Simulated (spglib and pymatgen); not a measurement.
## AlGaSb2 in R3m

Space group R3m, hexagonal axes (No. 160); a = 4.358 Å, b = 4.358 Å, c = 21.327 Å, α = 90.00°, β = 90.00°, γ = 120.00°

```tsv
atom	site	symmetry	x	y	z
Al	3a	3m	0.0000	0.0000	0.0002
Ga	3a	3m	0.0000	0.0000	0.5000
Sb	3a	3m	0.0000	0.0000	0.8747
Sb	3a	3m	0.0000	0.0000	0.3752
```

All Al atoms are moved by 0.15 Å along [010], the rest is kept.

Q: Which space group has the crystal after this change?

A: Triclinic, point group 1 (order 1, from 6), Pearson symbol aP4. (No energy is implied.) Sites in one of the equivalent settings:

Space group P1 (No. 1); a = b = 4.358 Å, c = 7.541 Å, α = β = 73.21°, γ = 60.00°

```tsv
atom	site	symmetry	x	y	z
Al	1a	1	0.0002	0.9658	0.9995
Ga	1a	1	0.5000	0.5000	0.5001
Sb	1a	1	0.8747	0.8747	0.3760
Sb	1a	1	0.3752	0.3752	0.8744
```

Structure: Materials Project mp-1228895, relaxed with DFT. (spglib and pymatgen; tolerance 0.01 Å.)
